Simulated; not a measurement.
Output of an unnamed-code run (abridged):

```
WARN dft: RAYON_NUM_THREADS=1 ignored (pool sized by the plan → 1); use --threads N
Pseudopotentials: kind: paw
Pseudopotential: Al, paw, valence charge 3
Pseudopotential: B, paw, valence charge 3
Crystal: 3 atoms, lattice volume = 25.349 Å³
Basis set: ecut = 420.4159175005146 eV, 491 PW (Γ), exchange–correlation on 48×48×48 points (8 copies of the dense FFT grid, shifted against one another)
Bands: 9, of which v1, the nominal top of the filled ones, is band 5 counted from 1 (4 counted from 0)
Symmetry: 24 space group operations
Space group: P6/mmm (ITA 191), of the structure as read, at distance tolerance 2.9e-5 Å
k-points: 126 of 1690
PAW frozen core: Al, regenerated for the run's functional, and the local potential with it
PAW frozen core: B, regenerated for the run's functional, and the local potential with it
Initial density: superposition of atomic densities (chi_scale 0.1, normalization cell, long waves kept (reshape's long-wave potential 0.00 eV rms))
Initial wavefunctions: pseudopotential atomic-orbital guess
Eigensolver: davidson
Functional: x = pbesol(κ = 0.804, μ = 0.12345679012345678), c = pbesol(β = 0.046)
SCF iter   1: F=—  HF=-831.379768 eV  |F-HF|=—  |Δ(HF+E_count)|=         —  Δρ=8.55e-2  dr2=3.26e0  ethr=3.10e-3  ⟨swp⟩=4.4  Hψ=7185  notcnv=0
all-band conjugate gradients solve this SCF's bands
preconditioner: auto → none
SCF iter   2: F=—  HF=-830.518810 eV  |F-HF|=—  |Δ(HF+E_count)|=   8.61e-1  Δρ=4.72e-2  dr2=1.02e0  ethr=3.10e-3  ⟨swp⟩=2.8  Hψ=3046  notcnv=0  defer=58
SCF iter   3: F=—  HF=-830.090780 eV  |F-HF|=—  |Δ(HF+E_count)|=   4.28e-1  Δρ=3.77e-3  dr2=2.73e-3  ethr=3.10e-3  ⟨swp⟩=2.7  Hψ=2319  notcnv=0  defer=58
SCF iter   4: F=—  HF=-830.090114 eV  |F-HF|=—  |Δ(HF+E_count)|=   6.66e-4  Δρ=5.20e-4  dr2=1.13e-4  ethr=3.03e-5  ⟨swp⟩=2.2  Hψ=2420  notcnv=0  defer=57
SCF iter   5: F=—  HF=-830.090071 eV  |F-HF|=—  |Δ(HF+E_count)|=   4.36e-5  Δρ=3.96e-5  dr2=2.84e-7  ethr=1.26e-6  ⟨swp⟩=2.5  Hψ=1517  notcnv=0  defer=57
SCF iter   6: F=—  HF=-830.090068 eV  |F-HF|=—  |Δ(HF+E_count)|=   2.58e-6  Δρ=6.39e-6  dr2=4.51e-9  ethr=1.11e-9  ⟨swp⟩=7.1  Hψ=6159  notcnv=0
SCF iter   7: F=-830.090068 eV  HF=-830.090068 eV  |F-HF|=1.24e-11  |Δ(HF+E_count)|=  3.09e-10  Δρ=3.11e-7  dr2=2.04e-11  ethr=5.01e-11  ⟨swp⟩=1.9  Hψ=3194  notcnv=0
SCF 1 converged in 7 iterations: F = -830.090068 eV  dr2 = 2.04e-11
SCF converged after 7 iterations
Free energy (F): -830.090068 eV
Harris-Foulkes:  -830.090068 eV  (|F-HF|=1.24e-11)
Internal energy: -830.086662 eV  (E = F + TS)
E sigma→0 (E₀):  -830.088365 eV
Entropy (-TS):   -0.003406 eV (-1.135 meV/atom)
Fermi energy:    11.875033 eV
--- Per-component energies (eV) ---
  E_band       = 44.363262
  E_kinetic    = 127.936382
  E_local      = -23.334239  (includes V_loc(G=0)·N_el)
  E_nonlocal   = 24.568151
  E_hartree    = 16.829554
  E_xc         = -105.310098
  E_vxc        = -109.908586  (∫ρ·V_xc dr)
  E_paw        = -606.684243  (= ΣΔE_a)
  E_vpaw       = -8.557537  (= ΣTr[D̂ρ^β])
  E_aug_tail   = 0.000010  (compensation charges beyond the density's cutoff)
  E_ewald      = -264.140739
  E_core_change = 0.048561  (= ΣΔE_core)
  E_smearing   = -0.003406  (= −TS)
  E_closure    = -0.000000  (closes the sum)
  Σ components = -830.090068   (vs F -830.090068, Δ=0.00e0)
--- Forces (eV/Å), atoms counted from 1 ---
  atom   1  Al    -0.00000000     0.00000000     0.00000000
   [... zero for the other atoms too ...]
  max |Σ_I F_I| component: 9.25e-18 eV/Å
--- Stress (GPa, compression-positive) ---
       -0.479659      -0.000000       0.000000
        0.000000      -0.479659       0.000000
        0.000000       0.000000       1.942201
  P = ⅓ Tr σ = 0.3276 GPa (3.276 kbar)
  The stress holds the Pulay correction. Without it, at fixed plane waves, as pw.x and ABINIT print it: P = 0.1901 GPa
--- Band table (eV; the first three rows and the last of 126) ---
  k-point 0: bands = ["-3.9850", "6.7056", "10.2288", "10.2288", "11.2917", "15.1845", "15.1845", "18.7990", "20.9521"]
  k-point 1: bands = ["-3.8682", "5.7728", "10.2859", "10.2859", "12.4490", "15.2652", "15.2652", "18.7381", "21.0528"]
  k-point 2: bands = ["-3.5232", "4.1006", "10.4417", "10.4417", "14.7841", "15.4951", "15.4951", "18.5902", "21.3073"]
  k-point 125: bands = ["2.7800", "3.8979", "4.0767", "5.9748", "7.1599", "10.4420", "20.4501", "22.4135", "23.8190"]
```

The structure:

```xyz
3
Lattice="1.5005 -2.5989 0.0000 1.5005 2.5989 0.0000 0.0000 0.0000 3.2502" Properties=species:S:1:pos:R:3 pbc="T T T"
Al     0.0000     0.0000     0.0000
B      1.5005     0.8663     1.6251
B      1.5005    -0.8663     1.6251
```

Task: Write an input that gives this output.

Result: Other spellings and defaults could give the same log, and not every line can be read from it. The input that was run (DFT, PBEsol, plane waves, PAW files made with PBE):

Input for the unnamed code:
```yaml
# AlB2
crystal:
  lattice:
    - [1.50048500, -2.59891600, 0.00000000]
    - [1.50048500, 2.59891600, 0.00000000]
    - [0.00000000, 0.00000000, 3.25022000]
  atoms:
    - { symbol: Al, position: [0.00000000, 0.00000000, 0.00000000] }
    - { symbol: B, position: [0.33333333, 0.66666667, 0.50000000] }
    - { symbol: B, position: [0.66666667, 0.33333333, 0.50000000] }
basis:
  ecutwfc: 30.9 Ry
kpoints:
  mp_grid:
    grid: [13, 13, 10]
hamiltonian:
  xc: pbesol
  pseudopotentials:
    paw: { folder: ./paw }
    kind: paw
scf:
  occupations:
    method: gaussian
    width: 0.0073 Ry
output:
  forces: true
  eigenvalues: true
  stress: true
```

The starting cell has typed, rounded lattice constants, without a prior relaxation at this level. Its lattice was rescaled by up to half a per cent. The unnamed code's pressure includes its estimate of the finite-basis (Pulay) stress.

The unnamed code is a first-principles code.
